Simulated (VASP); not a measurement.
**BaO: NMR shieldings**

Wanted: the shieldings and field gradients at the nuclei of BaO. The cell is of the rock-salt type, one of the forms listed for this formula, which need not be the common one. The start is a cell from a database of measured crystal structures.

Calculated with VASP 6.6.1; PBE; plane waves and PAW (Ba_sv, O), in the first sound run; inputs show where later runs differ.

The database entry behind the starting cell differs from later determinations by our own check (about 0.7 % short), so it need not match the best structure at ambient conditions.

## 1. The structure

Symmetry: Fm-3m, No. 225, cubic system. The conventional cell has a = 5.500 Å, b = 5.500 Å, c = 5.500 Å, α = 90.00°, β = 90.00°, γ = 90.00°. Nearest to Ba lie 6 O at 2.75 Å. Nearest to O lie 6 Ba at 2.75 Å. Farther neighbours and most contacts between anions are not listed.

## 2. Ground state

A ground-state run shows first whether the cell has a gap, which the next steps need; its size sets how fine their mesh has to be.

The input, INCAR:

```
SYSTEM = BaO
PREC = Accurate
ENCUT = 520
EDIFF = 1E-07
NELM = 100
ISMEAR = 0
SIGMA = 0.01
LREAL = .FALSE.
ALGO = Normal
GGA = PE
NBANDS = 14
LORBIT = 11
LWAVE = .FALSE.
LCHARG = .FALSE.
KPAR = 4
```

The input, POSCAR:

```
BaO
1.0
    0.0000000000      2.7500000000      2.7500000000
    2.7500000000      0.0000000000      2.7500000000
    2.7500000000      2.7500000000      0.0000000000
Ba O
1 1
Direct
    0.0000000000      0.0000000000      0.0000000000
    0.5000000000      0.5000000000      0.5000000000
```

The input, KPOINTS:

```
Automatic mesh
0
Gamma
6 6 6
0 0 0
```

Potentials, in the order of the species: Ba_sv and O (PBE family, release 64).

Started as:

```sh
mpirun -np 4 vasp_std
```

Output:

```text
[banner, memory and clock lines left out]
running    4 mpi-ranks, on    1 nodes
 distrk:  each k-point on    1 cores,    4 groups
 distr:  one band on    1 cores,    1 groups

 POSCAR found type information on POSCAR BaO
 POSCAR found :  2 types and       2 ions
 LDA part: xc-table for (Slater+PW92), standard interpolation
 POSCAR, INCAR and KPOINTS ok, starting setup
 FFT: planning ... GRIDC
 FFT: planning ... GRID_SOFT
 FFT: planning ... GRID
 WAVECAR not read
 entering main loop
       N       E                     dE             d eps       ncg     rms          rms(c)
DAV:   1     0.828929056406E+02    0.82893E+02   -0.79445E+03   448   0.106E+03
DAV:   2    -0.103000463791E+02   -0.93193E+02   -0.82306E+02   656   0.207E+02
DAV:   3    -0.143476112219E+02   -0.40476E+01   -0.40041E+01   526   0.451E+01
DAV:   4    -0.143980260402E+02   -0.50415E-01   -0.50398E-01   568   0.544E+00
DAV:   5    -0.143990757722E+02   -0.10497E-02   -0.10497E-02   508   0.639E-01    0.967E+00
DAV:   6    -0.120079475201E+02    0.23911E+01   -0.94151E+00   454   0.238E+01    0.634E+00
DAV:   7    -0.117918618494E+02    0.21609E+00   -0.69577E-01   516   0.673E+00    0.227E+00
DAV:   8    -0.117676493201E+02    0.24213E-01   -0.99925E-02   538   0.331E+00    0.540E-01
DAV:   9    -0.117688460904E+02   -0.11968E-02   -0.89411E-03   522   0.896E-01    0.167E-01
DAV:  10    -0.117700764466E+02   -0.12304E-02   -0.24424E-03   460   0.410E-01    0.466E-02
DAV:  11    -0.117700379439E+02    0.38503E-04   -0.17660E-04   538   0.130E-01    0.235E-02
DAV:  12    -0.117700452446E+02   -0.73008E-05   -0.28905E-05   460   0.475E-02    0.456E-03
DAV:  13    -0.117700453448E+02   -0.10020E-06   -0.89345E-07   544   0.836E-03    0.148E-03
DAV:  14    -0.117700455950E+02   -0.25020E-06   -0.42936E-07   466   0.539E-03    0.780E-04
DAV:  15    -0.117700455651E+02    0.29945E-07   -0.34430E-08   272   0.144E-03
   1 F= -.11770046E+02 E0= -.11770046E+02  d E =-.146687E-22
```

It took 2.8 s on 4 MPI ranks of Intel Xeon 6975P-C (Granite Rapids), shared host; peak memory 0.63 GiB.

The logs omit lines about the potential files and the build; timing stands in the text.

Parts of OUTCAR (step 2):

```text
ion  position               nearest neighbor table
   1  0.000  0.000  0.000-   2 2.75   2 2.75   2 2.75   2 2.75   2 2.75   2 2.75
   2  0.500  0.500  0.500-   1 2.75   1 2.75   1 2.75   1 2.75   1 2.75   1 2.75

  LATTYP: Found a face centered cubic cell.
 ALAT       =     5.5000000000

 Subroutine GETGRP returns: Found 48 space group operations
 (whereof 48 operations were pure point group operations)

The static configuration has the point symmetry O_h .

 Found     16 irreducible k-points:

   k-points           NKPTS =     16   k-points in BZ     NKDIM =     16   number of bands    NBANDS=     14

   dimension x,y,z NGX =    30 NGY =   30 NGZ =   30
   dimension x,y,z NGXF=    60 NGYF=   60 NGZF=   60

   ENCUT  =  520.0 eV  38.22 Ry    6.18 a.u.   7.23  7.23  7.23*2*pi/ulx,y,z

   NELECT =      16.0000    total number of electrons

 k-points in reciprocal lattice and weights: Automatic mesh
   0.00000000  0.00000000  0.00000000       0.005
   0.16666667  0.00000000  0.00000000       0.037
   0.33333333  0.00000000  0.00000000       0.037
   0.50000000  0.00000000  0.00000000       0.019
   0.16666667  0.16666667  0.00000000       0.028
   0.33333333  0.16666667  0.00000000       0.111
   0.50000000  0.16666667  0.00000000       0.111
  -0.33333333  0.16666667  0.00000000       0.111
  -0.16666667  0.16666667  0.00000000       0.056
[...]
-0.33333333  0.33333333  0.16666667       0.111
  -0.33333333  0.50000000  0.16666667       0.056

 average (electrostatic) potential at core
       1 -35.6547       2 -70.6858

 E-fermi :   2.0959

 k-point     1 :       0.0000    0.0000    0.0000
  band No.  band energies     occupation
    ...
      4      -8.3585      2.00000
      5      -8.3585      2.00000
      6       1.6303      2.00000
      7       1.6303      2.00000
      8       1.6303      2.00000
      9       5.6623      0.00000
     10       6.6951      0.00000
     11       6.6951      0.00000
     12       6.6951      0.00000
     13       9.0162      0.00000
    ...

 k-point     2 :       0.1667    0.0000    0.0000
  band No.  band energies     occupation
    ...
      4      -8.3908      2.00000
      5      -8.3908      2.00000
      6       1.0835      2.00000
      7       1.2845      2.00000
      8       1.2845      2.00000
      9       6.4379      0.00000
     10       6.8576      0.00000
     11       7.2133      0.00000
     12       7.2133      0.00000
     13       9.7216      0.00000
    ...

 k-point     3 :       0.3333    0.0000    0.0000
  band No.  band energies     occupation
    ...
      4      -8.4531      2.00000
      5      -8.4531      2.00000
      6       0.2793      2.00000
      7       0.7043      2.00000
      8       0.7043      2.00000
      9       6.6584      0.00000
     10       8.4627      0.00000
     11       8.4627      0.00000
     12       9.0712      0.00000
     13      11.2940      0.00000
    ...

  Total        1.2669567      1.2669567      1.2669567      0.0000000      0.0000000      0.0000000
  in kB       48.8027476     48.8027476     48.8027476      0.0000000      0.0000000      0.0000000
  external PRESSURE =      48.8027476 kB  Pullay stress =       0.0000000 kB

  energy-cutoff  :      520.00
  volume of cell :       41.59
      direct lattice vectors                 reciprocal lattice vectors
     0.000000000  2.750000000  2.750000000    -0.181818182  0.181818182  0.181818182
     2.750000000  0.000000000  2.750000000     0.181818182 -0.181818182  0.181818182
     2.750000000  2.750000000  0.000000000     0.181818182  0.181818182 -0.181818182

 POSITION                                       TOTAL-FORCE (eV/Angst)
 -----------------------------------------------------------------------------------
      0.00000      0.00000      0.00000         0.000000     -0.000000      0.000000
      2.75000      2.75000      2.75000        -0.000000      0.000000      0.000000
 -----------------------------------------------------------------------------------
    total drift:                                0.000000      0.000000      0.000000

  FREE ENERGIE OF THE ION-ELECTRON SYSTEM (eV)
  ---------------------------------------------------
  free  energy   TOTEN  =       -11.7700455651 eV

  energy  without entropy=      -11.7700455651  energy(sigma->0) =      -11.77004557

 total charge
# of ion       s       p       d       tot
------------------------------------------
    1        2.019   5.629   0.352   7.999
    2        1.559   3.388   0.000   4.948
--------------------------------------------------
tot          3.578   9.017   0.352  12.947

[... 3 further parts left out ...]
```

The gap is read on the k-mesh alone, so it is an upper bound where the band edges lie off the mesh. Harder data sets than Ba_sv exist (the GW ones), and pressures, volumes and forces can shift noticeably with them.

This step gave:

* free energy (TOTEN): -11.77 eV
* Fermi energy: 2.096 eV
* pressure: 4.880 GPa
* gap on the k-mesh: 1.898 eV
* least direct gap on the k-mesh: 1.898 eV

The cell has a gap of 1.90 eV on this mesh and a pressure of +4.9 GPa, which holds the misfit of the given cell and coordinates with this functional, and any error of cutoff, mesh and data sets. Spin-orbit coupling is left out, which can shift or reorder these edges.

[end of part 1 of 3]

[Lines on the potential files, build, host, timing and source positions are cut from VASP's logs without a mark.]

[Logs are printed without paths, hosts, clocks, repeated set-up lines and the standing remarks that a program may print on its own settings, such as how far it seeks lower states.]

[Hosts, paths, dates, database ids (printed as entryN), source tags and the programs' standing remarks are cut or masked in the printed files.]
